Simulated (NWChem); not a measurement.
The numbers come from NWChem runs, not from measurements. System: tetraantimony (Sb₄), charge 0, spin multiplicity 1, at a geometry optimised with PBE/def2-SVP with def2 effective core potentials on Sb. Level: MP2/def2-TZVP with def2 effective core potentials on Sb, 16 core orbitals frozen.

NWChem printed:

```
             Northwest Computational Chemistry Package (NWChem) 7.3.0
             --------------------------------------------------------

                                NWChem Input Module
                                -------------------

 Scaling coordinates for geometry "geometry" by  1.889725989
 (inverse scale =  0.529177249)

 Turning off AUTOSYM since
 SYMMETRY directive was detected!

                             Geometry "geometry" -> ""
                             -------------------------

 Output coordinates in angstroms (scale by  1.889725989 to convert to a.u.)

  No.       Tag          Charge          X              Y              Z
 ---- ---------------- ---------- -------------- -------------- --------------
    1 Sb                  51.0000     0.00000000     1.43201700     1.01259300
    2 Sb                  51.0000     0.00000000    -1.43201700     1.01259300
    3 Sb                  51.0000    -1.43202500     0.00000000    -1.01259300
    4 Sb                  51.0000     1.43202500     0.00000000    -1.01259300

 Effective nuclear repulsion energy (a.u.)    2883.4551925680

            Nuclear Dipole moment (a.u.)
            ----------------------------
        X                 Y               Z
 ---------------- ---------------- ----------------
     0.0000000000     0.0000000000     0.0000000000

      Symmetry information
      --------------------

 Group name             C2v
 Group number             16
 Group order               4
 No. of unique centers     2

      Symmetry unique atoms

     1    3


 Summary of "ao basis" -> "" (spherical)
 ------------------------------------------------------------------------------
       Tag                 Description            Shells   Functions and Types
 ---------------- ------------------------------  ------  ---------------------
 *                         def2-tzvp                  on all atoms

 Summary of "ao basis" -> "ao basis" (spherical)
 ------------------------------------------------------------------------------
       Tag                 Description            Shells   Functions and Types
 ---------------- ------------------------------  ------  ---------------------
 Sb                        def2-tzvp                16       50   6s5p3d2f

                                 NWChem SCF Module
                                 -----------------

  ao basis        = "ao basis"
  functions       =   200
  atoms           =     4
  closed shells   =    46
  open shells     =     0
  charge          =   0.00
  wavefunction    = RHF
  use symmetry    = T
  symmetry adapt  = T

 Summary of "ao basis" -> "ao basis" (spherical)
 ------------------------------------------------------------------------------
       Tag                 Description            Shells   Functions and Types
 ---------------- ------------------------------  ------  ---------------------
 Sb                        def2-tzvp                16       50   6s5p3d2f

      Symmetry analysis of basis
      --------------------------

        a1         66
        a2         34
        b1         50
        b2         50

 Forming initial guess at       0.2s

      Superposition of Atomic Density Guess
      -------------------------------------

 Sum of atomic energies:       -1110.53459410

      Non-variational initial energy
      ------------------------------

 Total energy =    -957.561259
 1-e energy   =   -2849.809848
 2-e energy   =    1305.801916
 HOMO         =      -0.221499
 LUMO         =      -0.017641

      Symmetry analysis of molecular orbitals - initial
      -------------------------------------------------

 !! scf_movecs_sym_adapt:    2 vectors were symmetry contaminated

  Symmetry fudging
  Numbering of irreducible representations:

     1 a1          2 a2          3 b1          4 b2

  Orbital symmetries:

     1 a1          2 b2          3 a1          4 b1          5 a1
     6 b2          7 a1          8 b1          9 b1         10 a1
    11 b2         12 a1         13 a2         14 b2         15 a2
    16 b1         17 a1         18 b1         19 a1         20 b2
    21 a1         22 a2         23 b1         24 a1         25 b2
    26 b2         27 a1         28 b1         29 b2         30 a2
[...]
   120      0.572504  3 Sb py               170     -0.572504  4 Sb py
    16      0.215842  1 Sb px                66     -0.215842  2 Sb px
   117      0.215841  3 Sb py               167     -0.215841  4 Sb py
    10     -0.183002  1 Sb px                60      0.183002  2 Sb px

 Vector   49  Occ=0.000000D+00  E= 3.729798D-02  Symmetry=b2
              MO Center= -5.4D-12, -3.0D-14,  4.9D-01, r^2= 8.2D+00
   Bfn.  Coefficient  Atom+Function         Bfn.  Coefficient  Atom+Function
  ----- ------------  ---------------      ----- ------------  ---------------
    21      0.572521  1 Sb pz                71     -0.572521  2 Sb pz
    20     -0.404784  1 Sb py                70     -0.404784  2 Sb py
   120      0.404846  3 Sb py               170      0.404846  4 Sb py
    18      0.215849  1 Sb pz                68     -0.215849  2 Sb pz
    12     -0.183006  1 Sb pz                62      0.183006  2 Sb pz

 center of mass
 --------------
 x =   0.00000000 y =   0.00000000 z =   0.00000000

 moments of inertia (a.u.)
 ------------------
        3541.568988496123           0.000000000000           0.000000000000
           0.000000000000        3541.588773538626           0.000000000000
           0.000000000000           0.000000000000        3541.574543741478

  Mulliken analysis of the total density
  --------------------------------------

    Atom       Charge   Shell Charges
 -----------   ------   -------------------------------------------------------
    1 Sb  23    23.00   0.16 -0.66  1.57  0.93  1.04  0.87 -0.46  6.43  0.78  1.67  0.53  9.04  0.95  0.15  0.02  0.00
    2 Sb  23    23.00   0.16 -0.66  1.57  0.93  1.04  0.87 -0.46  6.43  0.78  1.67  0.53  9.04  0.95  0.15  0.02  0.00
    3 Sb  23    23.00   0.16 -0.66  1.57  0.93  1.04  0.87 -0.46  6.43  0.78  1.67  0.53  9.04  0.95  0.15  0.02  0.00
    4 Sb  23    23.00   0.16 -0.66  1.57  0.93  1.04  0.87 -0.46  6.43  0.78  1.67  0.53  9.04  0.95  0.15  0.02  0.00

       Multipole analysis of the density wrt the origin
       ------------------------------------------------

     L   x y z        total         open         nuclear
     -   - - -        -----         ----         -------
     0   0 0 0      0.000000      0.000000     92.000000

     1   1 0 0      0.000000      0.000000      0.000000
     1   0 1 0     -0.000000      0.000000      0.000000
     1   0 0 1      0.000005      0.000000      0.000000

     2   2 0 0    -76.864644      0.000000    336.865630
     2   1 1 0     -0.000000      0.000000      0.000000
     2   1 0 1      0.000000      0.000000      0.000000
     2   0 2 0    -76.864761      0.000000    336.861866
     2   0 1 1      0.000000      0.000000      0.000000
     2   0 0 2    -76.864668      0.000000    336.864573

                   NWChem MP2 Semi-direct Energy/Gradient Module
                   ---------------------------------------------

  Basis functions       =    200
  Molecular orbitals    =    200
  Frozen core           =     16
  Frozen virtuals       =      0
  Active alpha occupied =     30
  Active beta occupied  =     30
  Active alpha virtual  =    154
  Active beta virtual   =    154
  Use MO symmetry       = T
  Use skeleton AO sym   = T

  AO/Fock/Back tols     =   1.0D-09  1.0D-09  1.0D-09

 GA uses MA = F    GA memory limited = T

 Available:
  local mem=  1.26D+08
 global mem=  1.44D+08
 local disk=  0.00D+00
  mp2_memr nvloc                   154
  nvloc new                   154
   1 passes of  30:        5242880                     312507                 300153979.
   1 passes of  30: M    126124694           G      144099200           F     120881814.
  mp2_memr nvloc                   154
  nvloc new                   154
   2 passes of  15:        5242880                     197053                 150111163.
   2 passes of  15: M    126124694           G      144099200           F     120881814.
  mp2_memr nvloc                   154
  nvloc new                   154
   3 passes of  10:        5242880                     158569                 100096891.
   3 passes of  10: M    126124694           G      144099200           F     120881814.

 Semi-direct pass number   1 of   3  for RHF alpha+beta  at       14.3s
  vrange nnbf                 19104
  mp2_eaftype                   381  avail_ma_in_mb                  1099
 EAF : mp2_eaftype filesize         381   50048445.
  mp2_eaf for mointskh                    381
Node 0 wrote    235.4 Mb in      0.0 s     Agg I/O rate:  5752.6 Mb/s
 Done moints_semi at       30.9s
  mp2_eaftype                   381  avail_ma_in_mb                   718
 EAF : mp2_eaftype filesize         381   50048445.
  mp2_eaf for kh                   381
 Done maket at       31.4s
 Semi-direct pass number   2 of   3  for RHF alpha+beta  at       31.4s
  vrange nnbf                 19104
  mp2_eaftype                   381  avail_ma_in_mb                   718
 EAF : mp2_eaftype filesize         381   50048445.
  mp2_eaf for mointskh                    381
Node 0 wrote    235.4 Mb in      0.0 s     Agg I/O rate:  6426.3 Mb/s
 Done moints_semi at       47.9s
  mp2_eaftype                   381  avail_ma_in_mb                   718
 EAF : mp2_eaftype filesize         381   50048445.
  mp2_eaf for kh                   381
 Done maket at       48.3s
 Semi-direct pass number   3 of   3  for RHF alpha+beta  at       48.3s
  vrange nnbf                 19104
  mp2_eaftype                   381  avail_ma_in_mb                   718
 EAF : mp2_eaftype filesize         381   50048445.
  mp2_eaf for mointskh                    381
Node 0 wrote    235.4 Mb in      0.0 s     Agg I/O rate:  6553.7 Mb/s
 Done moints_semi at       64.6s
  mp2_eaftype                   381  avail_ma_in_mb                   718
 EAF : mp2_eaftype filesize         381   50048445.
  mp2_eaf for kh                   381
 Done maket at       65.1s
 Done multipass loop at       65.1s

          -------------------------------------------
          SCF energy                -957.177388695148
          Correlation energy          -1.394335059709
          Singlet pairs               -0.637957307016
          Triplet pairs               -0.756377752693
          Total MP2 energy          -958.571723754857
          -------------------------------------------

          ---------------------------------------------------
                    Spin Component Scaled (SCS) MP2
          Same spin pairs                     -0.504251835129
          Same spin scaling factor             0.333333333333
          Opposite spin pairs                 -0.890083224580
          Opposite spin scaling fact.          1.200000000000
          SCS-MP2 correlation energy          -1.236183814539
          Total SCS-MP2 energy              -958.413572509687
          ---------------------------------------------------

 -----------------------
 Performance information
 -----------------------

 Timer overhead =  1.40D-07 seconds/call

               Nr. of calls         CPU time (s)                 Wall time (s)                GFlops
             ---------------    -------------------     ------------------------------   -------------------
Name         Min   Avg   Max    Min     Avg     Max     Min     Avg     Max   Mx/calls   Min     Max     Sum
mp2: moin     3     3     3    49.     49.     49.      49.     49.     49.     16.      0.0     0.0     0.0
mp2: make     3     3     3    1.4     1.4     1.4      1.4     1.4     1.4    0.46      0.0     0.0     0.0
mp2: tota     1     1     1    51.     51.     51.      51.     51.     51.     51.      0.0     0.0     0.0

 The average no. of pstat calls per process was 7.00D+00
 with a timing overhead of 9.83D-07s

 Task  times  cpu:       65.1s     wall:       65.1s

 Total times  cpu:       65.1s     wall:       65.1s
```

Problem. Write an NWChem input that would produce this output.

Solution. This is not unique; one that fits is 
```
start mol
memory heap 200 mb stack 900 mb global 1100 mb
geometry units angstroms nocenter noautoz
  Sb     0.000000     1.432017     1.012593
  Sb     0.000000    -1.432017     1.012593
  Sb    -1.432025     0.000000    -1.012593
  Sb     1.432025     0.000000    -1.012593
  symmetry group C2v
end
basis spherical
  * library def2-tzvp
end
ecp
  Sb library def2-ecp
end
scf
  rhf
  nopen 0
  maxiter 100
  thresh 1e-7
  semidirect memsize 60000000 filesize 0
end
mp2
  freeze core 16
end
task mp2 energy
```
